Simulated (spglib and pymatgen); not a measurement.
## TeAsIr in P2₁3

Space group P2₁3 (No. 198); a = b = c = 6.2072 Å, α = β = γ = 90.00°

| atom | site | symmetry | x | y | z |
|---|---|---|---|---|---|
| Te | 4a | .3. | 0.3785 | 0.3785 | 0.3785 |
| As | 4a | .3. | 0.6223 | 0.6223 | 0.6223 |
| Ir | 4a | .3. | 0.0109 | 0.0109 | 0.0109 |

Problem. State what symmetry allows for the dielectric, piezoelectric and elastic tensors.

Solution. 
| Quantity | Value |
|---|---|
| Point group | 23 |
| Centre of inversion | no |
| Chiral (Sohncke) group | yes |
| Spontaneous polarisation | forbidden |
| Dielectric tensor | 1 independent; non-zero ε11, ε22, ε33 |
| Piezoelectric tensor | 1 independent; non-zero d14, d25, d36 |
| Elastic tensor | 3 independent; non-zero C11, C12, C13, C22, C23, C33, C44, C55, C66 |

(Cartesian frame: a along x, b in the xy plane; Voigt indices.)

Coordinates from mp-1217272 of the Materials Project (computed, not measured). By spglib and pymatgen, symprec 0.01 Å.
